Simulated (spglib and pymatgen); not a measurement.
```cif
data_DyMg2
_chemical_formula_sum 'Dy1 Mg2'
_space_group_name_H-M_alt 'P6/mmm'
_space_group_IT_number 191
_space_group_name_Hall '-P 6 2'
_cell_length_a 5.21229
_cell_length_b 5.21229
_cell_length_c 3.26173
_cell_angle_alpha 90.000
_cell_angle_beta 90.000
_cell_angle_gamma 120.000
loop_
_atom_site_label
_atom_site_type_symbol
_atom_site_symmetry_multiplicity
_atom_site_Wyckoff_symbol
_atom_site_fract_x
_atom_site_fract_y
_atom_site_fract_z
_atom_site_occupancy
Dy1 Dy 1 a 0.00000 0.00000 0.00000 1
Mg1 Mg 2 d 0.33333 0.66667 0.50000 1
```

Q: Describe the stacking of atomic layers parallel to (110) and the surface mesh of an ideal cut.

A: Surface mesh 3.262 Å × 9.028 Å, angle 90.0°, area 29.45 Å². The stacking repeats (up to a lateral shift) every 2.606 Å. Layers (atoms within 0.1 Å grouped), per mesh:

```json
[
 {"layer": "1", "height (Å)": "0.00", "atoms": "Dy Mg2", "gap to next (Å)": "2.61"}
]
```

Coordinates from mp-1183833 of the Materials Project (computed, not measured). Analysis: spglib and pymatgen, 0.01 Å.
